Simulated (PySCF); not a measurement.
PySCF job for Al(AsH2)(Me)(OH) (CH₆AlAsO), SMILES [CH3][Al]([OH])[AsH2], TDDFT-PBE/def2-SVPD. The structure is a stationary point at PBE0-D3(BJ)/def2-SVP. The structure was generated by enumeration; whether it is a known compound was not checked. The values are those of a single conformer.

```python
import numpy as np
from pyscf import gto, scf, dft, tdscf

mol = gto.M(
    atom='''
    Al    0.82969436    0.59747390   -0.05209268
    As   -1.13292528   -0.81714833    0.14568785
    H    -0.25883740   -2.06615844    0.11000284
    H    -1.32254035   -0.81223321   -1.36972780
    C     0.96142683    2.09929390   -1.29510329
    H     1.18484982    1.73252965   -2.31190848
    H     1.74906309    2.81985713   -1.02279220
    H     0.00605161    2.64572087   -1.36088639
    O     2.07155879    0.20181216    1.05348488
    H     2.90088935    0.66875768    1.16755835
    ''',
    basis='def2-SVPD',
    charge=0,
    spin=0,
    max_memory=1600,
    verbose=4,
)
mf = dft.RKS(mol, xc='pbe').density_fit(auxbasis='def2-universal-jkfit')
mf.grids.level = 3
mf.conv_tol = 1e-9
mf.max_cycle = 100
mf.kernel()
mf.grids = dft.Grids(mol).set(level=1).build(with_non0tab=True)  # coarser grid for the response kernel
td = tdscf.TDDFT(mf)
td.singlet = True
td.nstates = 10
td.conv_tol = 1e-4
td.positive_eig_threshold = 1e-6
td.kernel(x0=td.get_init_guess(mf, 15))
td.analyze()
tt = tdscf.TDA(mf)
tt.singlet = False
tt.nstates = 4
tt.conv_tol = 1e-4
tt.positive_eig_threshold = 1e-6
tt.kernel(x0=tt.get_init_guess(mf, 9))
tt.analyze(verbose=3)
```

Output:

```
PySCF version 2.14.0

[INPUT] verbose = 4
[INPUT] num. atoms = 10
[INPUT] num. electrons = 66
[INPUT] charge = 0
[INPUT] spin (= nelec alpha-beta = 2S) = 0
[INPUT] symmetry False subgroup None
[INPUT] Mole.unit = angstrom
[INPUT] Symbol           X                Y                Z      unit          X                Y                Z       unit  Magmom
[INPUT]  1 Al     0.829694360000   0.597473900000  -0.052092680000 AA    1.567895107496   1.129062037576  -0.098440898295 Bohr   0.0
[INPUT]  2 As    -1.132925280000  -0.817148330000   0.145687850000 AA   -2.140918498796  -1.544186546846   0.275310136177 Bohr   0.0
[INPUT]  3 H     -0.258837400000  -2.066158440000   0.110002840000 AA   -0.489131796794  -3.904473581559   0.207875240524 Bohr   0.0
[INPUT]  4 H     -1.322540350000  -0.812233210000  -1.369727800000 AA   -2.499239050186  -1.534898316176  -2.588410407203 Bohr   0.0
[INPUT]  5 C      0.961426830000   2.099293900000  -1.295103290000 AA    1.816833397509   3.967090525970  -2.447390521123 Bohr   0.0
[INPUT]  6 H      1.184849820000   1.732529650000  -2.311908480000 AA    2.239041658540   3.274006541189  -4.368873852260 Bohr   0.0
[INPUT]  7 H      1.749063090000   2.819857130000  -1.022792200000 AA    3.305250214685   5.328757686102  -1.932797140341 Bohr   0.0
[INPUT]  8 H      0.006051610000   2.645720870000  -1.360886390000 AA    0.011435885513   4.999687846346  -2.571702563748 Bohr   0.0
[INPUT]  9 O      2.071558790000   0.201812160000   1.053484880000 AA    3.914678764035   0.381369711007   1.990797899570 Bohr   0.0
[INPUT] 10 H      2.900889350000   0.668757680000   1.167558350000 AA    5.481886389168   1.263768858900   2.206365515949 Bohr   0.0

nuclear repulsion = 300.316974942563
number of shells = 65
number of NR pGTOs = 245
number of NR cGTOs = 153
basis = def2-SVPD
ecp = {}


[settings echo left out]
init E= -2593.48794124209
  HOMO = -0.280071945210747  LUMO = -0.0824554788608092  gap/eV = 5.37742
cycle= 1 E= -2594.07383488858  delta_E= -0.586  |g|= 0.984  |ddm|= 3.72
  HOMO = -0.0756038306626334  LUMO = -0.0189542440550663  gap/eV = 1.54151
cycle= 2 E= -2592.82310585619  delta_E= 1.25  |g|= 2.45  |ddm|=  3.2
  HOMO = -0.192990205752366  LUMO = -0.047309399313074  gap/eV = 3.96418
cycle= 3 E= -2594.23408747729  delta_E= -1.41  |g|= 0.397  |ddm|= 2.46
  HOMO = -0.221558747540001  LUMO = -0.0475535617334237  gap/eV = 4.73492
cycle= 4 E= -2594.2693126383  delta_E= -0.0352  |g|= 0.171  |ddm|= 0.651
  HOMO = -0.221940484943838  LUMO = -0.0472339722428745  gap/eV = 4.75401
cycle= 5 E= -2594.27656747589  delta_E= -0.00725  |g|= 0.0422  |ddm|= 0.23
  HOMO = -0.217500755093406  LUMO = -0.0467725807394113  gap/eV = 4.64575
cycle= 6 E= -2594.27704070822  delta_E= -0.000473  |g|= 0.0138  |ddm|= 0.0858
  HOMO = -0.21842530918342  LUMO = -0.0464381765461399  gap/eV = 4.68001
cycle= 7 E= -2594.27709677636  delta_E= -5.61e-05  |g|= 0.00503  |ddm|= 0.0289
  HOMO = -0.218194032912827  LUMO = -0.0465545008627412  gap/eV = 4.67055
cycle= 8 E= -2594.27710333548  delta_E= -6.56e-06  |g|= 0.000543  |ddm|= 0.00803
  HOMO = -0.218202030643327  LUMO = -0.0465637686993437  gap/eV = 4.67052
cycle= 9 E= -2594.27710340709  delta_E= -7.16e-08  |g|= 0.000141  |ddm|= 0.000903
  HOMO = -0.218208062383254  LUMO = -0.0465654284975293  gap/eV = 4.67063
cycle= 10 E= -2594.27710341153  delta_E= -4.44e-09  |g|= 6.54e-05  |ddm|= 0.00035
  HOMO = -0.218206621760448  LUMO = -0.0465660395078563  gap/eV = 4.67058
cycle= 11 E= -2594.27710341325  delta_E= -1.72e-09  |g|= 1.72e-05  |ddm|= 0.00014
  HOMO = -0.218205735266831  LUMO = -0.0465652437304645  gap/eV = 4.67058
cycle= 12 E= -2594.27710341338  delta_E= -1.25e-10  |g|= 2.71e-06  |ddm|= 4.06e-05
  HOMO = -0.21820575936924  LUMO = -0.0465654963878266  gap/eV = 4.67057
Extra cycle  E= -2594.27710341334  delta_E= 3.27e-11  |g|= 3.34e-06  |ddm|= 1.07e-05
converged SCF energy = -2594.27710341334
tot grids = 38880
Overwritten attributes  positive_eig_threshold  of <class 'pyscf.tdscf.rks.CasidaTDDFT'>


******** <class 'pyscf.tdscf.rks.CasidaTDDFT'> for <class 'pyscf.df.df_jk.DFRKS'> ********
nstates = 10 singlet
deg_eia_thresh = 1.000e-03
wfnsym = None
conv_tol = 0.0001
eigh lindep = 1e-12
eigh level_shift = 0
eigh max_cycle = 100


Excitation energies (eV)
[4.8133104  5.02450176 5.63883711 5.95018749 6.04693642 6.11617164
 6.45669172 6.49072292 6.55237826 6.62124156]

** Singlet excitation energies and oscillator strengths **
Excited State   1:      4.81331 eV    257.59 nm  f=0.0085
      33 -> 34       -0.62810
      33 -> 35       -0.31775
Excited State   2:      5.02450 eV    246.76 nm  f=0.1146
      33 -> 34        0.30286
      33 -> 35       -0.60950
      33 -> 38       -0.11135
Excited State   3:      5.63884 eV    219.88 nm  f=0.0255
      33 -> 36       -0.69005
Excited State   4:      5.95019 eV    208.37 nm  f=0.0261
      32 -> 34       -0.62454
      32 -> 35       -0.21705
      33 -> 37       -0.17029
      33 -> 38       -0.14894
Excited State   5:      6.04694 eV    205.04 nm  f=0.0229
      32 -> 34       -0.21362
      32 -> 35        0.65196
Excited State   6:      6.11617 eV    202.72 nm  f=0.0168
      33 -> 37        0.63149
      33 -> 38       -0.27039
Excited State   7:      6.45669 eV    192.02 nm  f=0.0182
      30 -> 34        0.22431
      31 -> 34       -0.24667
      31 -> 35       -0.57737
      33 -> 38        0.17642
Excited State   8:      6.49072 eV    191.02 nm  f=0.0039
      30 -> 34        0.23341
      30 -> 35       -0.20439
      31 -> 34       -0.51400
      31 -> 35        0.35273
Excited State   9:      6.55238 eV    189.22 nm  f=0.0360
      30 -> 34        0.13006
      32 -> 36       -0.13362
      33 -> 37        0.11149
      33 -> 38        0.32409
      33 -> 39       -0.55187
Excited State  10:      6.62124 eV    187.25 nm  f=0.0611
      30 -> 34       -0.28497
      30 -> 35       -0.38334
      31 -> 34       -0.11235
      31 -> 35       -0.13380
      32 -> 36       -0.17760
      33 -> 38       -0.25213
      33 -> 39       -0.31847
      33 -> 40        0.10506

** Transition electric dipole moments (AU) **
state          X           Y           Z        Dip. S.      Osc.
  1        -0.1549     -0.2022      0.0857      0.0722      0.0085
  2        -0.7579     -0.4702      0.3685      0.9312      0.1146
  3         0.3595      0.1545     -0.1769      0.1844      0.0255
  4        -0.2503     -0.3107      0.1397      0.1787      0.0261
  5        -0.1329      0.3543     -0.1063      0.1545      0.0229
  6         0.1073     -0.0879     -0.3045      0.1119      0.0168
  7         0.1623     -0.2797      0.1036      0.1153      0.0182
  8        -0.0009      0.1461      0.0573      0.0246      0.0039
  9        -0.1539     -0.3728      0.2485      0.2244      0.0360
 10         0.5480     -0.0104     -0.2766      0.3769      0.0611

** Transition velocity dipole moments (imaginary part, AU) **
state          X           Y           Z        Dip. S.      Osc.
  1        -0.0302     -0.0366      0.0178      0.0026      0.0097
  2        -0.1422     -0.0858      0.0722      0.0328      0.1184
  3         0.0780      0.0323     -0.0392      0.0087      0.0279
  4        -0.0539     -0.0719      0.0302      0.0090      0.0274
  5        -0.0330      0.0847     -0.0217      0.0087      0.0262
  6         0.0273     -0.0211     -0.0700      0.0061      0.0181
  7         0.0389     -0.0652      0.0290      0.0066      0.0186
  8         0.0000      0.0337      0.0095      0.0012      0.0034
  9        -0.0355     -0.0937      0.0595      0.0136      0.0376
 10         0.1345     -0.0005     -0.0662      0.0225      0.0616

** Transition magnetic dipole moments (imaginary part, AU) **
state          X           Y           Z
  1        -0.5770      0.2207     -0.2587
  2         0.4279     -0.1397      0.6831
  3        -0.3178     -0.0200     -0.3070
  4        -0.5345     -0.0146     -0.1210
  5        -0.1322     -0.5891     -0.1169
  6        -0.5577      0.5995      0.0484
  7        -0.3579     -0.2757      0.5663
  8        -0.1114     -0.3561     -0.0270
  9        -0.0067      0.0481     -0.4338
 10         0.0289     -0.1404      0.0420
Overwritten attributes  positive_eig_threshold  of <class 'pyscf.tdscf.rks.TDA'>


******** <class 'pyscf.tdscf.rks.TDA'> for <class 'pyscf.df.df_jk.DFRKS'> ********
nstates = 4 triplet
deg_eia_thresh = 1.000e-03
wfnsym = None
conv_tol = 0.0001
eigh lindep = 1e-12
eigh level_shift = 0
eigh max_cycle = 100


Excitation energies (eV)
[4.32853309 4.60911462 5.23129339 5.60130519]

** Triplet excitation energies and oscillator strengths **
Excited State   1:      4.32853 eV    286.43 nm  f=0.0000
Excited State   2:      4.60911 eV    269.00 nm  f=0.0000
Excited State   3:      5.23129 eV    237.00 nm  f=0.0000
Excited State   4:      5.60131 eV    221.35 nm  f=0.0000
```

The run converged.

Cost: about 50 core-seconds (a rough figure).
